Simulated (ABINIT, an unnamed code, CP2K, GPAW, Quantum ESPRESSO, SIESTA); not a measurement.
# Na₃Ca (P1, 4 atoms in the cell) computed with different codes at matched settings

Self-consistent single point, at a second geometry (lattice scaled by 0.98). First geometry:

```xyz
4
Lattice="5.3546 0.0000 0.0000 0.0000 5.3546 0.0000 0.0000 0.0000 5.3546" Properties=species:S:1:pos:R:3 pbc="T T T"
Na     0.0242     2.6640     2.6739
Na     2.6740     0.0225     2.7007
Na     2.6593     2.6595    -0.0298
Ca    -0.0028     0.0086     0.0098
```

Shared settings, as the unnamed code writes them: kpoints.mp_grid.grid = 4 4 4; scf.occupations.method = gaussian; scf.occupations.width = 0.272 eV. Potentials and cutoffs stand in the table.

| code | model | ΔF from the first geometry (meV/atom) | pressure (GPa) | largest force (eV/Å) | cutoff |
|---|---|---|---|---|---|
| unnamed code | LDA (PW92), PAW files made with PBE | -9.9 | -0.42 | 0.048 | default |
| ABINIT | LDA (PW92), norm-conserving pseudopotentials (PseudoDojo nc-sr-04 LDA standard) | -9.9 | -0.42 | 0.048 | 44 Ha |
| SIESTA | LDA PW92, numerical atomic orbitals TZP, PseudoDojo LDA standard norm-conserving potentials (rewritten from UPF to PSML) | -1.0 | 0.34 | 0.070 | grid 400 Ry |
| GPAW | LDA (Perdew-Wang 92), GPAW PAW datasets LDA (gpaw-data 1.0.1) | -9.6 | -0.39 | 0.047 | 850 eV |
| CP2K | LDA (Pade form), GPW, DZVP-MOLOPT-SR-GTH basis, GTH-PADE potentials (GTH_POTENTIALS) | -3.4 | 0.10 | – | grid 950 Ry |
| Quantum ESPRESSO | LDA (PZ), GBRV 1.5 ultrasoft (LDA) pseudopotentials | -9.9 | -0.43 | 0.048 | 40 Ry |

Size of the force on each atom (eV/Å): Sizes of forces hide their directions.

```
code                Na1    Na2    Na3    Ca4
----------------  -----  -----  -----  -----
unnamed           0.035  0.037  0.048  0.039
ABINIT            0.036  0.038  0.048  0.039
SIESTA            0.051  0.056  0.070  0.059
GPAW              0.034  0.037  0.047  0.034
Quantum ESPRESSO  0.035  0.037  0.048  0.039
```

A dash marks a value that a program does not give, or that is left out as unsure.

The spread over the programs that give each value: ΔF from the first geometry within 8.9 meV/atom; pressure within 0.77 GPa; largest force within 0.023 eV/Å.

SIESTA and CP2K use small atom-centred bases, whose incompleteness enters pressures, forces and empty levels differently from a plane-wave cutoff. The unnamed code's pressure is given at a fixed set of plane waves, as the other plane-wave codes print theirs. The same LDA comes in different parametrisations, which differ slightly.

The starting cell comes from a database of computed structures (which also holds hypothetical and non-ambient phases and stackings), without a prior relaxation at this level. Its atoms were displaced at random from the sites of space group no. 221. For this run, on top of that: lattice scaled by 0.98.

Left out of this page: Elk and FLEUR (not drawn, or without a comparable value).

Keys are those of the unnamed code.
